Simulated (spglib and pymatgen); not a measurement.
Simulated powder pattern, Cu Kα1, λ = 1.54056 Å (kinematic, ideal powder, no thermal factors, no anomalous dispersion; the 14 strongest lines at most, above 1 %, up to 2θ = 90°):

| 2θ (°) | I/Imax (%) |
|---|---|
| 23.99 | 19 |
| 24.14 | 65 |
| 28.30 | 59 |
| 28.31 | 100 |
| 28.39 | 41 |
| 28.57 | 97 |
| 29.53 | 26 |
| 29.87 | 32 |
| 44.95 | 30 |
| 45.48 | 22 |
| 49.12 | 20 |
| 49.44 | 73 |
| 50.01 | 17 |
| 58.45 | 17 |

Pick the candidate that matches the pattern.
A) CsCrFeF6, Imma (No. 74), a = 7.4767 Å, b = 7.5064 Å, c = 10.7871 Å, α = β = γ = 90.00°
B) CsZnFeF6, Imma (No. 74), a = 7.2898 Å, b = 7.4128 Å, c = 10.4445 Å, α = β = γ = 90.00°
C) CsVZnF6, Imma (No. 74), a = 7.4434 Å, b = 7.6050 Å, c = 10.6756 Å, α = β = γ = 90.00°
D) CsFeNiF6, Imma (No. 74), a = 7.2584 Å, b = 7.3738 Å, c = 10.3328 Å, α = β = γ = 90.00°

B, CsZnFeF6, Imma (No. 74), a = 7.2898 Å, b = 7.4128 Å, c = 10.4445 Å, α = β = γ = 90.00°

Other candidates: CsCrFeF6, DFT-relaxed, Materials Project mp-1225950; CsFeNiF6, DFT-relaxed, Materials Project mp-1225937; CsVZnF6, DFT-relaxed, Materials Project mp-1225824.

Structure: Materials Project mp-1225833, relaxed with DFT. Analysis: spglib and pymatgen, 0.01 Å.
